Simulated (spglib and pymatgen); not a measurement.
```cif
data_B6Ce2Rh9
_chemical_formula_sum 'Ce2 B6 Rh9'
_space_group_name_H-M_alt 'P6/mmm'
_space_group_IT_number 191
_space_group_name_Hall '-P 6 2'
_cell_length_a 5.62526
_cell_length_b 5.62526
_cell_length_c 8.52432
_cell_angle_alpha 90.000
_cell_angle_beta 90.000
_cell_angle_gamma 120.000
loop_
_atom_site_label
_atom_site_type_symbol
_atom_site_symmetry_multiplicity
_atom_site_Wyckoff_symbol
_atom_site_fract_x
_atom_site_fract_y
_atom_site_fract_z
_atom_site_occupancy
Ce1 Ce 2 e 0.00000 0.00000 0.29217 1
B1 B 2 c 0.33333 0.66667 0.00000 1
B2 B 4 h 0.33333 0.66667 0.33340 1
Rh1 Rh 6 i 0.50000 0.50000 0.16336 1
Rh2 Rh 3 g 0.50000 0.50000 0.50000 1
```

Problem. What layers does a cut along (100) meet, and what is the surface unit cell?

Solution. Surface mesh 5.625 Å × 8.524 Å, angle 90.0°, area 47.95 Å². The stacking repeats (up to a lateral shift) every 4.872 Å. Layers (atoms within 0.1 Å grouped), per mesh:

```
layer  height (Å)    atoms  gap to next (Å)
-----  ----------  -------  ---------------
1            0.00       B3             0.81
2            0.81      Rh6             0.81
3            1.62       B3             1.62
4            3.25  Ce2 Rh3             1.62
```

The structure is the DFT-relaxed one (GGA, GGA+U or r2SCAN) of Materials Project entry mp-1227070. Analysis: spglib and pymatgen, 0.01 Å.
